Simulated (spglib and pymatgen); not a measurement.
Space group Pnma (No. 62); a = 10.780 Å, b = 4.141 Å, c = 13.608 Å, α = 90.00°, β = 90.00°, γ = 90.00°

```tsv
atom	site	symmetry	x	y	z
Sr	4c	.m.	0.2692	0.2500	0.0005
Gd	4c	.m.	0.0126	0.2500	0.2440
Cu	4c	.m.	0.2400	0.2500	0.7216
Se	4c	.m.	0.2598	0.2500	0.3290
Se	4c	.m.	0.0540	0.2500	0.6137
Se	4c	.m.	0.0836	0.7500	0.1061
```

Task: Describe the stacking of atomic layers parallel to (010) and the surface mesh of an ideal cut.

Result: Surface mesh 10.780 Å × 13.608 Å, angle 90.0°, area 146.69 Å². The stacking repeats (up to a lateral shift) every 4.141 Å. Layers (atoms within 0.1 Å grouped), per mesh:

```tsv
layer	height (Å)	atoms	gap to next (Å)
1	0.00	Cu2 Gd2 Se6 Sr2	2.07
2	2.07	Cu2 Gd2 Se6 Sr2	2.07
```

Structure: Materials Project mp-1190889, relaxed with DFT. Analysis: spglib and pymatgen, 0.01 Å.
